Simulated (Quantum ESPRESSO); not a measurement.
## MnAu4: parallel and opposed starts

Aim: find out which collinear order of MnAu4 costs least.

Method: PBEsol; plane waves with GBRV 1.5 PBEsol potentials, no spin-orbit coupling, in Quantum ESPRESSO 7.5.

### 1. Starting point

Symmetry: I4/m, No. 87, tetragonal system. The conventional cell has a = 6.531 Å, b = 6.531 Å, c = 4.002 Å, α = 90.00°, β = 90.00°, γ = 90.00°. Nearest to Mn lie 12 Au at 2.86 to 2.93 Å. Nearest to Au lie 9 Au at 2.85 to 2.98 Å and 3 Mn at 2.86 to 2.93 Å. Farther neighbours are not listed.

The cell comes from Materials Project 2023-11-01, a database of computed structures, and need not be the stable phase.

### 2. Run 1, typed as ferro +

The signs are those of the starting moments on the seeded atoms, the atoms that are given a moment.

Contents of pw.in:

```
&CONTROL
  calculation = 'scf'
  prefix = 'pwscf'
  outdir = './tmp'
  pseudo_dir = './pseudo'
  disk_io = 'nowf'
/
&SYSTEM
  ibrav = 0
  celldm(1) = 8
  nat = 5
  ntyp = 2
  ecutwfc = 40
  ecutrho = 280
  nbnd = 41
  occupations = 'smearing'
  smearing = 'fd'
  degauss = 0.00734986
  nspin = 2
  starting_magnetization(1) = 0.2333
  starting_magnetization(2) = 0
/
&ELECTRONS
  conv_thr = 1d-08
  electron_maxstep = 150
  mixing_beta = 0.3
/
ATOMIC_SPECIES
Mn     54.9380 mn_pbesol_v1.5.uspp.F.UPF
Au    196.9666 au_pbesol_v1.uspp.F.UPF
CELL_PARAMETERS alat
  -0.7713098232084    0.7713098232084    0.4726816080395
   0.7713098232084   -0.7713098232084    0.4726816080395
   0.7713098232084    0.7713098232084   -0.4726816080395
ATOMIC_POSITIONS crystal
Mn      0.0000000000    0.0000000000    0.0000000000
Au      0.6015449600    0.7953882600    0.3969332300
Au      0.7953882600    0.3984550400    0.1938433000
Au      0.2046117400    0.6015449600    0.8061567000
Au      0.3984550400    0.2046117400    0.6030667700
K_POINTS automatic
14 14 14 0 0 0
```

Command:

```bash
> OMP_NUM_THREADS=1 mpirun -n 4 pw.x -nk 4 -in pw.in > pw.out
```

Output:

```text
Program PWSCF v.7.5 starts

     Message from routine setup:
     using ibrav=0 with symmetry is DISCOURAGED, use correct ibrav instead

     K-points division:     npool     =       4
     Subspace diagonalization in iterative solution of the eigenvalue problem:

     G-vector sticks info
     --------------------
     sticks:   dense  smooth     PW     G-vecs:    dense   smooth      PW
     Sum        1479     841    289                45561    19659    4013

     Using Slab Decomposition

     bravais-lattice index     =            0
     lattice parameter (alat)  =       8.0000  a.u.
     unit-cell volume          =     575.9123 (a.u.)^3
     number of atoms/cell      =            5
     number of atomic types    =            2
     number of electrons       =        59.00
     number of Kohn-Sham states=           41
     kinetic-energy cutoff     =      40.0000  Ry
     charge density cutoff     =     280.0000  Ry
     scf convergence threshold =      1.0E-08
     mixing beta               =       0.3000
     number of iterations used =            8  plain     mixing
     Exchange-correlation= SLA  PW   PSX  PSC
                           (   1   4  10   8   0   0   0)

     celldm(1)=   8.000000  celldm(2)=   0.000000  celldm(3)=   0.000000
     celldm(4)=   0.000000  celldm(5)=   0.000000  celldm(6)=   0.000000

     crystal axes: (cart. coord. in units of alat)
               a(1) = (  -0.771310   0.771310   0.472682 )
               a(2) = (   0.771310  -0.771310   0.472682 )
               a(3) = (   0.771310   0.771310  -0.472682 )

     reciprocal axes: (cart. coord. in units 2 pi/alat)
               b(1) = (  0.000000  0.648248  1.057794 )
               b(2) = (  0.648248  0.000000  1.057794 )
               b(3) = (  0.648248  0.648248  0.000000 )

     PseudoPot. # 1 for Mn read from file:
     mn_pbesol_v1.5.uspp.F.UPF
     Pseudo is Ultrasoft + core correction, Zval = 15.0
     Generated by new atomic code, or converted to UPF format
     Using radial grid of  859 points,  6 beta functions with:
                l(1) =   0
                l(2) =   0
                l(3) =   1
                l(4) =   1
                l(5) =   2
                l(6) =   2
     Q(r) pseudized with  8 coefficients,  rinner =    0.950   0.950   0.950
                                                       0.950   0.950

     PseudoPot. # 2 for Au read from file:
     au_pbesol_v1.uspp.F.UPF
     Pseudo is Ultrasoft + core correction, Zval = 11.0
     Generated by new atomic code, or converted to UPF format
     Using radial grid of  985 points,  7 beta functions with:
                l(1) =   0
                l(2) =   0
                l(3) =   1
                l(4) =   1
                l(5) =   2
                l(6) =   2
                l(7) =   3
     Q(r) pseudized with  6 coefficients,  rinner =    1.900   1.900   1.900
                                                       1.900   1.900   1.900
                                                       1.900

     atomic species   valence    mass     pseudopotential
     Mn               15.00    54.93800     Mn( 1.00)
     Au               11.00   196.96660     Au( 1.00)

     Starting magnetic structure
     atomic species   magnetization
     Mn              0.233
     Au              0.000

      8 Sym. Ops., with inversion, found

   Cartesian axes

     site n.     atom                  positions (alat units)
         1        Mn     tau(   1) = (   0.0000000   0.0000000   0.0000000  )
         2        Au     tau(   2) = (   0.4556717   0.1566453   0.4726816  )
         3        Au     tau(   3) = (  -0.1566453   0.4556717   0.4726816  )
         4        Au     tau(   4) = (   0.9279551   0.3156381   0.0000000  )
         5        Au     tau(   5) = (   0.3156381   0.6146646   0.0000000  )

     number of k points=   376  Fermi-Dirac smearing, width (Ry)=  0.0073

     Number of k-points >= 100: set verbosity='high' to print them.

     Dense  grid:    45561 G-vectors     FFT dimensions: (  54,  54,  54)

     Smooth grid:    19659 G-vectors     FFT dimensions: (  40,  40,  40)

     Check: negative core charge=   -0.000009
     Generating pointlists ...
     new r_m :   0.2784 (alat units)  2.2274 (a.u.) for type    1
     new r_m :   0.2776 (alat units)  2.2206 (a.u.) for type    2

     Initial potential from superposition of free atoms

     starting charge      58.4995, renormalised to      59.0000
     Starting wfcs are   49 randomized atomic wfcs

     Self-consistent Calculation

     iteration #  1     ecut=    40.00 Ry     beta= 0.30
     Davidson diagonalization with overlap
     ethr =  1.00E-02,  avg # of iterations =  3.3

     total energy              =    -669.36870268 Ry
     estimated scf accuracy    <       2.22452471 Ry

     total magnetization       =     3.28 Bohr mag/cell
     absolute magnetization    =     3.44 Bohr mag/cell

     iteration #  2     ecut=    40.00 Ry     beta= 0.30
     Davidson diagonalization with overlap
     ethr =  3.77E-03,  avg # of iterations =  2.0

     total energy              =    -669.26997766 Ry
     estimated scf accuracy    <       8.93813076 Ry

     total magnetization       =     1.61 Bohr mag/cell
     absolute magnetization    =     1.64 Bohr mag/cell

     iteration #  3     ecut=    40.00 Ry     beta= 0.30
     Davidson diagonalization with overlap
     ethr =  3.77E-03,  avg # of iterations =  2.0

     total energy              =    -670.08151870 Ry
     estimated scf accuracy    <       0.04203320 Ry

     total magnetization       =     3.87 Bohr mag/cell
     absolute magnetization    =     4.08 Bohr mag/cell

     [... further iterations left out ...]

     iteration # 13     ecut=    40.00 Ry     beta= 0.30
     Davidson diagonalization with overlap
     ethr =  8.66E-11,  avg # of iterations =  4.8

     negative rho (up, down):  0.000E+00 2.245E-04

     total energy              =    -670.09956382 Ry
     estimated scf accuracy    <       0.00000009 Ry

     total magnetization       =     4.15 Bohr mag/cell
     absolute magnetization    =     4.49 Bohr mag/cell

     iteration # 14     ecut=    40.00 Ry     beta= 0.30
     Davidson diagonalization with overlap
     ethr =  8.66E-11,  avg # of iterations =  2.0

     negative rho (up, down):  0.000E+00 2.242E-04

     total energy              =    -670.09956383 Ry
     estimated scf accuracy    <       0.00000005 Ry

     total magnetization       =     4.15 Bohr mag/cell
     absolute magnetization    =     4.49 Bohr mag/cell

     iteration # 15     ecut=    40.00 Ry     beta= 0.30
     Davidson diagonalization with overlap
     ethr =  8.50E-11,  avg # of iterations =  2.0

     negative rho (up, down):  0.000E+00 2.242E-04

     total energy              =    -670.09956384 Ry
     estimated scf accuracy    <       0.00000002 Ry

     total magnetization       =     4.15 Bohr mag/cell
     absolute magnetization    =     4.49 Bohr mag/cell

     iteration # 16     ecut=    40.00 Ry     beta= 0.30
     Davidson diagonalization with overlap
     ethr =  2.64E-11,  avg # of iterations =  1.6

     negative rho (up, down):  0.000E+00 2.242E-04

     Magnetic moment per site  (integrated on atomic sphere of radius R)
     atom   1 (R=0.278)  charge= 13.6692  magn=  4.0169
     atom   2 (R=0.278)  charge=  9.2720  magn=  0.0244
     atom   3 (R=0.278)  charge=  9.2720  magn=  0.0244
     atom   4 (R=0.278)  charge=  9.2720  magn=  0.0244
     atom   5 (R=0.278)  charge=  9.2720  magn=  0.0244

     End of self-consistent calculation

     Number of k-points >= 100: set verbosity='high' to print the bands.

     the Fermi energy is    14.8164 ev

!    total energy              =    -670.09956385 Ry
     estimated scf accuracy    <          6.0E-10 Ry
     smearing contrib. (-TS)   =      -0.00387096 Ry
     internal energy E=F+TS    =    -670.09569289 Ry

     The total energy is F=E-TS. E is the sum of the following terms:
     one-electron contribution =     -79.61562650 Ry
     hartree contribution      =     100.07158564 Ry
     xc contribution           =    -274.19487485 Ry
     ewald contribution        =    -416.35677718 Ry

     total magnetization       =     4.15 Bohr mag/cell
     absolute magnetization    =     4.49 Bohr mag/cell

     convergence has been achieved in  16 iterations

=------------------------------------------------------------------------------=
   JOB DONE.
=------------------------------------------------------------------------------=
```

Elapsed: 13 min, on 4 MPI ranks of Arm Neoverse V2, shared host; peak memory 1.8 GiB.

Spin moment in the atom's sphere by atom:

```csv
atom,spin moment in the atom's sphere (μB)
Mn1,4.02
Au2,0.02
Au3,0.02
Au4,0.02
Au5,0.02
```

Read from the output:

```
smearing term TS       : 0.05267 eV
magnetization          : 4.149 μB
absolute magnetization : 4.485 μB
final state            : ferromagnetic
```

### 3. Start 2: antiferro q=(1/2,1/2,1/2) +−

This order needs a doubled cell of 10 atoms. The wavevector q is in fractions of the reciprocal vectors of the crystal's primitive cell, as the cells of these inputs are built from it; moments change sign between cells as cos(2π q·R).

Contents of pw.in:

```
&CONTROL
  calculation = 'scf'
  prefix = 'pwscf'
  outdir = './tmp'
  pseudo_dir = './pseudo'
  disk_io = 'nowf'
/
&SYSTEM
  ibrav = 0
  celldm(1) = 8
  nat = 10
  ntyp = 3
  ecutwfc = 40
  ecutrho = 280
  nbnd = 74
  occupations = 'smearing'
  smearing = 'fd'
  degauss = 0.00734986
  nspin = 2
  starting_magnetization(1) = 0.2333
  starting_magnetization(2) = -0.2333
  starting_magnetization(3) = 0
/
&ELECTRONS
  conv_thr = 2d-08
  electron_maxstep = 150
  mixing_beta = 0.3
/
ATOMIC_SPECIES
Mn1    54.9380 mn_pbesol_v1.5.uspp.F.UPF
Mn2    54.9380 mn_pbesol_v1.5.uspp.F.UPF
Au    196.9666 au_pbesol_v1.uspp.F.UPF
CELL_PARAMETERS alat
  -1.5426196464168    1.5426196464168    0.9453632160790
   0.0000000000000    0.0000000000000    0.9453632160790
   0.0000000000000    1.5426196464168    0.0000000000000
ATOMIC_POSITIONS crystal
Mn1     0.0000000000    0.0000000000    0.0000000000
Mn2     0.5000000000    0.0000000000    0.0000000000
Au      0.7046117350    0.7953882600    0.3969332300
Au      0.2046117350    0.7953882600    0.3969332300
Au      0.1015449600    0.3984550400    0.1938433000
Au      0.6015449600    0.3984550400    0.1938433000
Au      0.3984550400    0.6015449600    0.8061567000
Au      0.8984550400    0.6015449600    0.8061567000
Au      0.7953882650    0.2046117400    0.6030667700
Au      0.2953882650    0.2046117400    0.6030667700
K_POINTS automatic
7 14 14 0 0 0
```

Output:

```text
[banner, memory and clock lines left out]
Program PWSCF v.7.5 starts

     Message from routine setup:
     using ibrav=0 with symmetry is DISCOURAGED, use correct ibrav instead

     bravais-lattice index     =            0
     lattice parameter (alat)  =       8.0000  a.u.
     unit-cell volume          =    1151.8247 (a.u.)^3
     number of atoms/cell      =           10
     number of atomic types    =            3
     number of electrons       =       118.00
     number of Kohn-Sham states=           74
     kinetic-energy cutoff     =      40.0000  Ry
     charge density cutoff     =     280.0000  Ry
     scf convergence threshold =      2.0E-08
     mixing beta               =       0.3000
     number of iterations used =            8  plain     mixing
     Exchange-correlation= SLA  PW   PSX  PSC
                           (   1   4  10   8   0   0   0)

     celldm(1)=   8.000000  celldm(2)=   0.000000  celldm(3)=   0.000000
     celldm(4)=   0.000000  celldm(5)=   0.000000  celldm(6)=   0.000000

     crystal axes: (cart. coord. in units of alat)
               a(1) = (  -1.542620   1.542620   0.945363 )
               a(2) = (   0.000000   0.000000   0.945363 )
               a(3) = (   0.000000   1.542620   0.000000 )

     reciprocal axes: (cart. coord. in units 2 pi/alat)
               b(1) = ( -0.648248  0.000000  0.000000 )
               b(2) = (  0.648248 -0.000000  1.057794 )
               b(3) = (  0.648248  0.648248 -0.000000 )

     PseudoPot. # 1 for Mn read from file:
     mn_pbesol_v1.5.uspp.F.UPF
     Pseudo is Ultrasoft + core correction, Zval = 15.0

     PseudoPot. # 2 for Mn read from file:
     mn_pbesol_v1.5.uspp.F.UPF
     Pseudo is Ultrasoft + core correction, Zval = 15.0

     PseudoPot. # 3 for Au read from file:
     au_pbesol_v1.uspp.F.UPF
     Pseudo is Ultrasoft + core correction, Zval = 11.0

     atomic species   valence    mass     pseudopotential
     Mn1              15.00    54.93800     Mn( 1.00)
     Mn2              15.00    54.93800     Mn( 1.00)
     Au               11.00   196.96660     Au( 1.00)

     Starting magnetic structure
     atomic species   magnetization
     Mn1             0.233
     Mn2            -0.233
     Au              0.000

      8 Sym. Ops., with inversion, found

   Cartesian axes

     site n.     atom                  positions (alat units)
         1        Mn1    tau(   1) = (   0.0000000   0.0000000   0.0000000  )
         2        Mn2    tau(   2) = (  -0.7713098   0.7713098   0.4726816  )
         3        Au     tau(   3) = (  -1.0869479   1.6992649   1.4180448  )
         4        Au     tau(   4) = (  -0.3156381   0.9279551   0.9453632  )
         5        Au     tau(   5) = (  -0.1566453   0.4556717   0.4726816  )
         6        Au     tau(   6) = (  -0.9279551   1.2269816   0.9453632  )
         7        Au     tau(   7) = (  -0.6146646   1.8582577   0.9453632  )
         8        Au     tau(   8) = (  -1.3859744   2.6295676   1.4180448  )
         9        Au     tau(   9) = (  -1.2269816   2.1572842   0.9453632  )
        10        Au     tau(  10) = (  -0.4556717   1.3859744   0.4726816  )

     number of k points=   204  Fermi-Dirac smearing, width (Ry)=  0.0073

     Number of k-points >= 100: set verbosity='high' to print them.

     Dense  grid:    91109 G-vectors     FFT dimensions: ( 108,  45,  72)

     Smooth grid:    39403 G-vectors     FFT dimensions: (  80,  32,  50)

     Check: negative core charge=   -0.000009
     Generating pointlists ...
     new r_m :   0.2784 (alat units)  2.2274 (a.u.) for type    1
     new r_m :   0.2784 (alat units)  2.2274 (a.u.) for type    2
     new r_m :   0.2776 (alat units)  2.2206 (a.u.) for type    3

     Initial potential from superposition of free atoms

     starting charge     116.9990, renormalised to     118.0000
     Starting wfcs are   98 randomized atomic wfcs

     Self-consistent Calculation

     iteration #  1     ecut=    40.00 Ry     beta= 0.30
     Davidson diagonalization with overlap
     ethr =  1.00E-02,  avg # of iterations =  2.1

     total energy              =   -1338.64790072 Ry
     estimated scf accuracy    <       4.55685260 Ry

     total magnetization       =    -0.00 Bohr mag/cell
     absolute magnetization    =     6.51 Bohr mag/cell

     iteration #  2     ecut=    40.00 Ry     beta= 0.30
     Davidson diagonalization with overlap
     ethr =  3.86E-03,  avg # of iterations =  3.2

     total energy              =   -1338.50039294 Ry
     estimated scf accuracy    <      19.10709650 Ry

     total magnetization       =    -0.01 Bohr mag/cell
     absolute magnetization    =     2.91 Bohr mag/cell

     [... further iterations left out ...]

     iteration # 13     ecut=    40.00 Ry     beta= 0.30
     Davidson diagonalization with overlap
     ethr =  1.98E-09,  avg # of iterations =  2.0

     negative rho (up, down):  2.184E-04 2.184E-04

     total energy              =   -1340.18611278 Ry
     estimated scf accuracy    <       0.00000064 Ry

     total magnetization       =    -0.00 Bohr mag/cell
     absolute magnetization    =     8.95 Bohr mag/cell

     iteration # 14     ecut=    40.00 Ry     beta= 0.30
     Davidson diagonalization with overlap
     ethr =  5.44E-10,  avg # of iterations =  2.0

     negative rho (up, down):  2.182E-04 2.181E-04

     Magnetic moment per site  (integrated on atomic sphere of radius R)
     atom   1 (R=0.278)  charge= 13.6611  magn=  4.0732
     atom   2 (R=0.278)  charge= 13.6611  magn= -4.0733
     atom   3 (R=0.278)  charge=  9.2744  magn=  0.0174
     atom   4 (R=0.278)  charge=  9.2744  magn= -0.0174
     atom   5 (R=0.278)  charge=  9.2745  magn=  0.0174
     atom   6 (R=0.278)  charge=  9.2745  magn= -0.0174
     atom   7 (R=0.278)  charge=  9.2745  magn= -0.0174
     atom   8 (R=0.278)  charge=  9.2745  magn=  0.0174
     atom   9 (R=0.278)  charge=  9.2744  magn= -0.0174
     atom  10 (R=0.278)  charge=  9.2744  magn=  0.0174

     End of self-consistent calculation

     Number of k-points >= 100: set verbosity='high' to print the bands.

     the Fermi energy is    14.8830 ev

!    total energy              =   -1340.18611291 Ry
     estimated scf accuracy    <       0.00000001 Ry
     smearing contrib. (-TS)   =      -0.00887230 Ry
     internal energy E=F+TS    =   -1340.17724061 Ry

     The total energy is F=E-TS. E is the sum of the following terms:
     one-electron contribution =    -159.15836828 Ry
     hartree contribution      =     200.10906476 Ry
     xc contribution           =    -548.41438272 Ry
     ewald contribution        =    -832.71355436 Ry

     total magnetization       =    -0.00 Bohr mag/cell
     absolute magnetization    =     8.95 Bohr mag/cell

     convergence has been achieved in  14 iterations
```

Run time: 24 min. Hardware: 4 MPI ranks; peak memory 3.3 GiB.

Spin moment in the atom's sphere by atom:

| atom | spin moment in the atom's sphere (μB) |
| --- | --- |
| Mn1 | 4.07 |
| Mn2 | -4.07 |
| Au3 | 0.02 |
| Au4 | -0.02 |
| Au5 | 0.02 |
| Au6 | -0.02 |
| Au7 | -0.02 |
| Au8 | 0.02 |
| Au9 | -0.02 |
| Au10 | 0.02 |

Read from the output:

| Quantity | Value |
| --- | --- |
| smearing term TS | 0.1207 eV |
| magnetization | 0 μB |
| absolute magnetization | 8.954 μB |
| final state | antiferromagnetic |

### 4. The states side by side

An order is kept where moments of 0.15 μB or more survive with the typed signs; meshes match where a doubled cell samples the same k points as the first cell.

Orders:

```csv
start,final state,typed order kept,energy over the lowest (meV a seeded atom),largest site moment (μB),net moment (μB a cell of the first run),mesh matched,CPU time (s)
ferro +,ferromagnetic,yes,0,4.017,4.149,yes,2540
"antiferro q=(1/2,1/2,1/2) +-",antiferromagnetic,yes,88.54,4.073,0,yes,5628
```

### 5. Summary of results

```json
{
  "lowest state found": "ferromagnetic (from ferro +)",
  "largest site moment": "4.02 μB",
  "next state with moments": "antiferromagnetic, 88.5 meV a seeded atom higher"
}
```

In words: Only these 2 starts were compared; other wavevectors, canted and longer-period orders were not. Energies are free energies at an electronic temperature of 1160 K, which lowers moments and differences where the moments are itinerant.

[Logs and program files are shortened in this print: banners, set-up blocks, solver, clock and traceback lines can be left out without a mark of their own.]

[Logs are printed without paths, hosts, clocks, repeated set-up lines and the standing remarks that a program may print on its own settings, such as how far it seeks lower states.]

[Hosts, paths, dates, database ids (printed as entryN), source tags and the programs' standing remarks are cut or masked in the printed files.]

[Where a cell is said to come from a database of computed structures, the database is the Materials Project.]
